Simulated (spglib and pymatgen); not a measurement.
Tb(GePd)2 structure problem

```yaml
crystal:
  lattice:
    - [-2.12577, 2.12577, 5.04577]
    - [2.12577, -2.12577, 5.04577]
    - [2.12577, 2.12577, -5.04577]
  atoms:
    - { symbol: Tb, position: [0.00000, 0.00000, 0.00000] }
    - { symbol: Ge, position: [0.61991, 0.61991, 0.00000] }
    - { symbol: Ge, position: [0.38009, 0.38009, 0.00000] }
    - { symbol: Pd, position: [0.75000, 0.25000, 0.50000] }
    - { symbol: Pd, position: [0.25000, 0.75000, 0.50000] }
```

Q: Give the reciprocal lattice vectors (with 2π) and the volume of the Brillouin zone.

A: rows in 1/Å:
```
0.0000  1.4779  0.6226
1.4779  0.0000  0.6226
1.4779  1.4779  0.0000
```

Zone volume 2.720 Å⁻³.

Q: How many irreducible k-points remain of a Γ-centred 8×8×8 mesh, with time reversal?

A: 59 of 512.

Coordinates from mp-5351 of the Materials Project (computed, not measured). (spglib and pymatgen; tolerance 0.01 Å.)
